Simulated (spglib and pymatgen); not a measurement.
Space group C2/m (No. 12); a = 13.044 Å, b = 9.215 Å, c = 9.248 Å, α = γ = 90.00°, β = 134.80°

```json
[
 {"atom": "Fe", "site": "4f", "symmetry": "-1", "x": "0.2500", "y": "0.2500", "z": "0.5000"},
 {"atom": "Sb", "site": "4i", "symmetry": "m", "x": "0.3254", "y": "0.0000", "z": "0.4853"},
 {"atom": "Sb", "site": "4i", "symmetry": "m", "x": "0.3497", "y": "0.0000", "z": "0.1984"},
 {"atom": "Sb", "site": "8j", "symmetry": "1", "x": "0.0100", "y": "0.1567", "z": "0.3482"},
 {"atom": "Sb", "site": "8j", "symmetry": "1", "x": "0.1555", "y": "0.3374", "z": "0.1658"},
 {"atom": "Pd", "site": "4e", "symmetry": "-1", "x": "0.2500", "y": "0.2500", "z": "0.0000"}
]
```

### Question
What layers does a cut along (010) meet, and what is the surface unit cell?

### Answer
Surface mesh 9.248 Å × 9.257 Å, angle 90.4°, area 85.61 Å². The stacking repeats (up to a lateral shift) every 4.608 Å. Layers (atoms within 0.1 Å grouped), per mesh:

| layer | height (Å) | atoms | gap to next (Å) |
|---|---|---|---|
| 1 | 0.03 | Sb4 | 0.83 |
| 2 | 0.86 | Fe2 Pd2 | 0.83 |
| 3 | 1.69 | Sb4 | 1.47 |
| 4 | 3.16 | Sb4 | 1.47 |

The structure is the DFT-relaxed one (GGA, GGA+U or r2SCAN) of Materials Project entry mp-1224896. (spglib and pymatgen; tolerance 0.01 Å.)
